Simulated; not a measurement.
One start relaxed at several levels (unnamed code in def2-TZVP; the program runs unrestricted): [Si(Me)3(OH)]+, multiplicity 4.

```xyz
15

C     -0.2513     1.2655    -1.2858
Si    -0.1881     0.1131     0.2088
C     -0.9569    -1.5642    -0.1858
C      1.6530    -0.1192     0.7928
O     -1.1050     0.6638     1.4504
H      0.3187     0.7972    -2.1636
H      0.1833     2.2402    -1.0543
H     -1.2844     1.3802    -1.5984
H     -0.9855    -2.2417     0.7166
H     -0.4565    -2.1065    -0.9738
H     -2.0327    -1.4536    -0.4865
H      2.2473    -0.5633     0.0216
H      2.0734     0.8469     1.1024
H      1.7155    -0.7806     1.6302
H     -0.9308     1.5222     1.8254
```
Charge +1, spin multiplicity 4.

Bonds are judged by distance (1.2 times the sum of covalent radii, 1.32 for bridging hydrogen, 1.5 where pieces are held stiffly; atoms across a flat four-ring of two O, N, S or halogen bridges, and doubly bridged s-block atoms, are not joined).

The multiplicity alone is fixed; the levels may sit in different spatial states.

```tsv
level	first stationary point	lowering from it (kcal/mol)	final structure	point group	C–Si bonds (Å)	O–Si bonds (Å)	C–H bonds (Å)	lowest mode (cm⁻¹)	rough cost (core-s, shared machine)
PBE	very flat minimum (lowest mode 7 cm⁻¹; its symmetry is not resolved)	0.0	complex of C2H7OSi + CH3 (closest contact H···H 2.6 Å, total charge +1)	C1	1.993 to 1.995	1.637	1.089 to 1.103	7	900
r2SCAN	minimum of the loosely bound pieces	0.0	complex of CH4OSi + CH3 + CH3 (closest contact C···Si 2.5 Å, total charge +1)	Cs	1.879	1.622	1.083 to 1.094	70	1000
B3LYP (VWN5)	minimum of the loosely bound pieces	0.0	complex of C2H7OSi + CH3 (closest contact C···H 2.7 Å, total charge +1)	C1	1.976 to 2.077	1.614	1.081 to 1.097	21	2000
PBE0	minimum of the loosely bound pieces	0.0	complex of CH4OSi + CH3 + CH3 (closest contact Si···C 2.5 Å, total charge +1)	Cs	1.881	1.616	1.083 to 1.094	47	2000
```

At the end point <S²> = 3.76. Which piece holds the charge and spin is not read from the run. Distances between the pieces and their soft modes are only loosely converged.
PBE: At this level the state lies 93.9 kcal/mol above the end found at multiplicity 2.
r2SCAN: At this level the state lies 91.1 kcal/mol above the end found at multiplicity 2.
B3LYP (VWN5): At this level the state lies 92.2 kcal/mol above the end found at multiplicity 2.
PBE0: At this level the state lies 94.9 kcal/mol above the end found at multiplicity 2.
